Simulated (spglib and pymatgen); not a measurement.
SiI₄ in Pa-3

```cif
data_I32Si8
_chemical_formula_sum 'Si8 I32'
_space_group_name_H-M_alt 'Pa-3'
_space_group_IT_number 205
_space_group_name_Hall '-P 2ac 2ab 3'
_cell_length_a 12.27229
_cell_length_b 12.27229
_cell_length_c 12.27229
_cell_angle_alpha 90.000
_cell_angle_beta 90.000
_cell_angle_gamma 90.000
loop_
_atom_site_label
_atom_site_type_symbol
_atom_site_symmetry_multiplicity
_atom_site_Wyckoff_symbol
_atom_site_fract_x
_atom_site_fract_y
_atom_site_fract_z
_atom_site_occupancy
Si1 Si 8 c 0.13123 0.13123 0.13123 1
I1 I 24 d 0.00925 0.24586 0.02341 1
I2 I 8 c 0.24586 0.24586 0.24586 1
```

**Question.** State what symmetry allows for the dielectric, piezoelectric and elastic tensors.

**Answer.** 
- Point group: m-3
- Centre of inversion: yes
- Chiral (Sohncke) group: no
- Spontaneous polarisation: forbidden
- Dielectric tensor: 1 independent; non-zero ε11, ε22, ε33
- Piezoelectric tensor: all zero
- Elastic tensor: 3 independent; non-zero C11, C12, C13, C22, C23, C33, C44, C55, C66

(Cartesian frame: a along x, b in the xy plane; Voigt indices.)

The structure is the DFT-relaxed one (GGA, GGA+U or r2SCAN) of Materials Project entry mp-635441. Analysis: spglib and pymatgen, 0.01 Å.
